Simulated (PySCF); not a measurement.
Level of theory: PySCF with PBE-D3(BJ)/def2-TZVP // BP86-D3(BJ)/def2-SVP. All species are isolated molecules in the gas phase. One relaxed conformer stands for a flexible species; it need not be the lowest. 

Reference species: [Nb(Cl)5] (neutral, multiplicity 1).

The coordination number is 5 and the LUMO comes out as -5.03 eV.

Changed species: [Nb(OH)5] (5 of 5 Cl replaced by OH; the reference has 0 of 5 Cl replaced by OH).

### Question
What does the change do to the coordination number and LUMO?

### Answer
the coordination number hardly moves; the LUMO rises by 2.51 eV, to -2.52 eV.
